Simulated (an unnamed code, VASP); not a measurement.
# Si96PN127 (I-43d (measured, COD) Si3N4, size series): VASP beside the unnamed code, part 2 of 2

Wanted: the spread between two codes on one cell, functional and k mesh. Of the first pair: The structure shown is the start of the unnamed-code relaxation below; VASP solves that cell, so the two are compared at the walk's first step.

VASP 6.6.1 and the unnamed code.

So far. Step 3 (VASP: single point, PBE, start cell, pair 1): The run ends at a pressure of 5.21 GPa, with forces up to 20 eV/Å.

### 4. Side by side

Known differences besides the potentials themselves: the unnamed code takes its cutoff from its data sets, VASP runs at 520 eV. Total energies have different zeros and are not compared.

Forces on 7 of the 224 atoms, those with the largest forces and the largest differences (eV/Å; atoms numbered as in POSCAR):

```csv
atom,"unnamed code x, y, z","VASP x, y, z"
Si55,"15.831, 12.513, 3.522","15.678, 12.400, 3.503"
Si58,"-0.314, -10.883, 6.740","-0.297, -10.779, 6.667"
Si61,"-7.415, -1.510, -12.051","-7.323, -1.543, -11.943"
Si87,"-3.768, -2.117, -0.173","-3.772, -2.116, -0.175"
N178,"-2.841, 2.470, -0.172","-2.861, 2.483, -0.171"
N222,"1.171, 3.785, -2.681","1.175, 3.789, -2.686"
P224,"-5.795, -3.308, 1.548","-5.739, -3.283, 1.529"
```

The forces differ by 12 meV/Å r.m.s., which is 0.8 % of the r.m.s. force of 1.548 eV/Å (both taken over all components).

### 5. The unnamed code: relaxation, PBE

This run makes the geometry at which the two programs are then compared.

The structure compared here is the end of the unnamed-code relaxation.

This is the run of step 2 again, met here at its other cell.

### 6. VASP: single point, PBE, relaxed atoms in a fixed cell, pair 2

The same cell, functional, mesh and smearing now go to VASP, with its own data sets.

Input file INCAR:

```
SYSTEM = Si96PN127
PREC = Accurate
ENCUT = 520
EDIFF = 1E-06
NELM = 120
ISMEAR = 0
SIGMA = 0.025
LREAL = Auto
ALGO = Normal
GGA = PE
NBANDS = 668
LORBIT = 11
LWAVE = .FALSE.
LCHARG = .FALSE.
ISIF = 2
LASPH = .TRUE.
GGA_COMPAT = .FALSE.
EFERMI = MIDGAP
```

Input file POSCAR:

```
Si96PN127
1.0
   12.9494000000      0.0000000000      0.0000000000
    0.0000000000     12.9494000000      0.0000000000
    0.0000000000      0.0000000000     12.9494000000
Si N P
96 127 1
Direct
    0.1878500000      0.2497500000      0.3752500000
    0.0671100000      0.2492800000      0.1278700000
[... 20 atom lines left out ...]
    0.0031500000      0.3768700000      0.8096900000
    0.0000900000      0.1257800000      0.9385300000
[... 25 atom lines left out ...]
    0.5640000000      0.2482100000      0.1257500000
[... 1 atom line left out ...]
    0.9404700000      0.9968300000      0.1271200000
    0.8764300000      0.1869900000      0.2511600000
    0.6212300000      0.0587500000      0.2562500000
    0.8934000000      0.3266300000      0.0034100000
    0.6244400000      0.4358900000      0.9984300000
    0.7517200000      0.3755100000      0.1861800000
    0.7467900000      0.1065600000      0.0768700000
[... 2 atom lines left out ...]
    0.6732500000      0.2531400000      0.8567100000
[... 1 atom line left out ...]
    0.8116200000      0.9998700000      0.8759800000
[... 1 atom line left out ...]
    0.8741800000      0.1883100000      0.7500300000
    0.6230600000      0.0594600000      0.7470100000
[... 2 atom lines left out ...]
    0.7506500000      0.3776300000      0.6830300000
[... 1 atom line left out ...]
    0.4939100000      0.3786900000      0.8089500000
    0.4990100000      0.1235200000      0.9371700000
[... 3 atom lines left out ...]
    0.9411800000      0.5060000000      0.1289500000
[... 3 atom lines left out ...]
    0.6222900000      0.9328300000      0.9995200000
[... 6 atom lines left out ...]
    0.8129600000      0.5008900000      0.8737600000
[... 14 atom lines left out ...]
    0.4858400000      0.2336700000      0.0152200000
[... 6 atom lines left out ...]
    0.0161500000      0.0158200000      0.0166300000
[... 13 atom lines left out ...]
    0.1093400000      0.1408400000      0.8595900000
[... 17 atom lines left out ...]
    0.0172800000      0.5167600000      0.0173600000
[... 19 atom lines left out ...]
    0.6356300000      0.1340900000      0.1476300000
[... 1 atom line left out ...]
    0.8658400000      0.3974300000      0.1145200000
[... 1 atom line left out ...]
    0.7662600000      0.2650300000      0.2643400000
    0.9926200000      0.2362500000      0.0173600000
[... 3 atom lines left out ...]
    0.8616000000      0.1031900000      0.1465100000
[... 1 atom line left out ...]
    0.6369700000      0.3629800000      0.1131900000
    0.5149200000      0.0139000000      0.0153500000
    0.7349200000      0.4845000000      0.2654100000
[... 1 atom line left out ...]
    0.9860000000      0.2651600000      0.2352100000
[... 1 atom line left out ...]
    0.6025100000      0.3643200000      0.8842900000
[... 1 atom line left out ...]
    0.8913200000      0.1086200000      0.8588300000
    0.7636900000      0.2671700000      0.7575500000
[... 2 atom lines left out ...]
    0.7328000000      0.0073200000      0.9864600000
    0.8967900000      0.3963100000      0.8885900000
[... 1 atom line left out ...]
    0.6036200000      0.1383100000      0.8533800000
[... 2 atom lines left out ...]
    0.7347900000      0.4850000000      0.7641600000
    0.9841000000      0.2664100000      0.7340200000
[... 23 atom lines left out ...]
    0.7348800000      0.5141400000      0.9838600000
[... 5 atom lines left out ...]
    0.7335200000      0.9837600000      0.7660500000
[... 2 atom lines left out ...]
    0.7607800000      0.2391500000      0.9892600000
```

Input file KPOINTS:

```
Automatic mesh
0
Gamma
1 1 1
0 0 0
```

The projector-augmented-wave data sets are Si, N and P (PBE family, release 64).

Command:

```bash
$ export OMP_NUM_THREADS=3
$ mpirun -np 1 vasp_gam
```

What it wrote:

```text
[... set-up lines as in an earlier step ...]
 entering main loop
       N       E                     dE             d eps       ncg     rms          rms(c)
DAV:   1     0.812711849665E+04    0.81271E+04   -0.58129E+05  1336   0.152E+03
DAV:   2    -0.121969978097E+04   -0.93468E+04   -0.88535E+04  1716   0.355E+02
DAV:   3    -0.204021395877E+04   -0.82051E+03   -0.81277E+03  1616   0.108E+02
DAV:   4    -0.205956307579E+04   -0.19349E+02   -0.19234E+02  1616   0.177E+01
[...]
DAV:  14    -0.180223916266E+04    0.45605E-06   -0.66500E-05  1600   0.129E-02    0.209E-02
DAV:  15    -0.180223916478E+04   -0.21219E-05   -0.21131E-05  1504   0.592E-03    0.137E-02
DAV:  16    -0.180223916504E+04   -0.25947E-06   -0.20128E-06  1128   0.195E-03
   1 F= -.18022392E+04 E0= -.18022392E+04  d E =0.000000E+00
```

Parts of OUTCAR (step 6):

```text
  FREE ENERGIE OF THE ION-ELECTRON SYSTEM (eV)
  ---------------------------------------------------
  free  energy   TOTEN  =     -1802.2391650385 eV

  energy  without entropy=    -1802.2391650385  energy(sigma->0) =    -1802.23916504
```

The run ends at a pressure of 3.12 GPa, with forces up to 0.043 eV/Å.

### 7. Side by side

Compared:

```csv
quantity,unnamed code,VASP,difference
gap on the k mesh (eV),2.565,2.563,+0.002
```

The largest component of a force difference here is 33 meV/Å. A gap on the mesh is an upper bound, since the band edges may lie between its points.

### 8. Summary of results

```
r.m.s. force difference (single point, PBE, start cell, pair 1)                            : 0.77 % of the r.m.s. force
difference in gap on the k mesh (single point, PBE, relaxed atoms in a fixed cell, pair 2) : 0.0019 eV
```

**Reading.** The r.m.s. force difference is 0.77 % of the r.m.s. force (single point, PBE, start cell, pair 1), within the 3 % picked in this series as the mark of a large difference. Such differences can come from data sets, numerical settings and the points named under the comparisons, not from the functional's error against experiment.

[Lines on the potential files, build, host, timing and source positions are cut from VASP's logs without a mark.]

[Logs are printed without paths, hosts, clocks, repeated set-up lines and the standing remarks that a program may print on its own settings, such as how far it seeks lower states.]

[Hosts, paths, dates, database ids (printed as entryN), source tags and the programs' standing remarks are cut or masked in the printed files.]

[VASP runs that did not converge can be left out without a line of their own.]
